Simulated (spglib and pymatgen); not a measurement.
# Ca2Ni7 in R-3m

Space group R-3m, hexagonal axes (No. 166); a = 4.989 Å, b = 4.989 Å, c = 35.853 Å, α = 90.00°, β = 90.00°, γ = 120.00°

```
atom  site  symmetry       x       y       z
----  ----  --------  ------  ------  ------
Ca      6c        3m  0.0000  0.0000  0.0514
Ca      6c        3m  0.0000  0.0000  0.1482
Ni      3b       -3m  0.0000  0.0000  0.5000
Ni      6c        3m  0.0000  0.0000  0.2782
Ni      6c        3m  0.0000  0.0000  0.3877
Ni      9e      .2/m  0.0000  0.5000  0.0000
Ni     18h        .m  0.0012  0.5006  0.1091
```

### Question
How many optical modes are there at Γ, of which symmetry, and which show in IR and Raman spectra?

### Answer
Point group -3m, 18 atoms in the primitive cell, 54 modes. Γ = 6A1g + A2g + 7Eg + 2A1u + 9A2u + 11Eu. Acoustic: A2u + Eu. IR active: 8A2u + 10Eu. Raman active: 6A1g + 7Eg. Silent: A2g + 2A1u. (Labels as in phonopy's character tables, standard setting.)

Coordinates from mp-1105997 of the Materials Project (computed, not measured). Analysis: spglib and pymatgen, 0.01 Å.
